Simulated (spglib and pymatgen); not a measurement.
```yaml
crystal:
  lattice:
    - [2.49649, 1.44135, 8.01374]
    - [-2.49649, 1.44135, 8.01374]
    - [0.00000, -2.88270, 8.01374]
  atoms:
    - { symbol: La, position: [0.99590, 0.99590, 0.99590] }
    - { symbol: La, position: [0.14293, 0.14293, 0.14293] }
    - { symbol: Mg, position: [0.85910, 0.85910, 0.85910] }
    - { symbol: Ni, position: [0.33377, 0.33377, 0.33377] }
    - { symbol: Ni, position: [0.66730, 0.66730, 0.66730] }
    - { symbol: Ni, position: [0.58470, 0.08120, 0.58470] }
    - { symbol: Ni, position: [0.58470, 0.58470, 0.08120] }
    - { symbol: Ni, position: [0.08120, 0.58470, 0.58470] }
    - { symbol: Ni, position: [0.41740, 0.91470, 0.41740] }
    - { symbol: Ni, position: [0.41740, 0.41740, 0.91470] }
    - { symbol: Ni, position: [0.91470, 0.41740, 0.41740] }
    - { symbol: Ni, position: [0.50137, 0.50137, 0.50137] }
```

Task: Compute the reciprocal basis b1, b2, b3 (a_i·b_j = 2π δ_ij).

Result: rows in 1/Å:
```
 1.2584   0.7265   0.2614
-1.2584   0.7265   0.2614
 0.0000  -1.4531   0.2614
```

Zone volume 1.434 Å⁻³.

Task: Reduce the Γ-centred 6×6×6 Monkhorst–Pack mesh by symmetry and time reversal: how many points are left?

Result: 32 of 216.

Coordinates from mp-1223423 of the Materials Project (computed, not measured). By spglib and pymatgen, symprec 0.01 Å.
